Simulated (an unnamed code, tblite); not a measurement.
System: CH2, singlet (an excited state: the ground state is a triplet): symmetric bend, bond length relaxed. Scanned: H-C-H angle. Other coordinates (C-H bond length) were minimised at PBE0/def2-TZVP.

Levels: RHF/aug-cc-pVDZ (unnamed code); GFN2-xTB, 300 K electronic temperature (tblite); NEVPT2/aug-cc-pVDZ = SC NEVPT2 on CASSCF(6,6)/aug-cc-pVDZ, frozen core (unnamed code); FCI/aug-cc-pVDZ = unnamed code with full CI/aug-cc-pVDZ, frozen core.

Energies relative to the lowest point of each profile, in kJ/mol:

```csv
a / °,RHF/aug-cc-pVDZ,GFN2-xTB,NEVPT2/aug-cc-pVDZ
172.39,140.8,83.9,119.2
165.21,131.0,81.1,116.5
156.68,112.8,74.4,109.5
138.18,60.5,42.8,68.0
125.13,25.9,16.7,32.7
115.66,8.0,4.3,13.2
107.81,0.0,0.0,3.1
98.19,0.5,3.8,0.0
90.65,9.9,15.1,5.7
77.18,48.8,56.3,35.3
66.65,100.0,109.9,77.1
60,141.5,153.6,112.3
```

**Question.** Estimate the FCI/aug-cc-pVDZ values at these points.

**Answer.** 172.39: 117.0; 165.21: 112.8; 156.68: 102.4; 138.18: 60.9; 125.13: 28.7; 115.66: 10.8; 107.81: 1.9; 98.19: 0.0; 90.65: 6.5; 77.18: 37.6; 66.65: 80.6; 60: 116.5 (kJ/mol).

The scan ran from 180.0 to 60.0; beyond the range shown the relaxed coordinates jump or full CI changes its symmetry label.
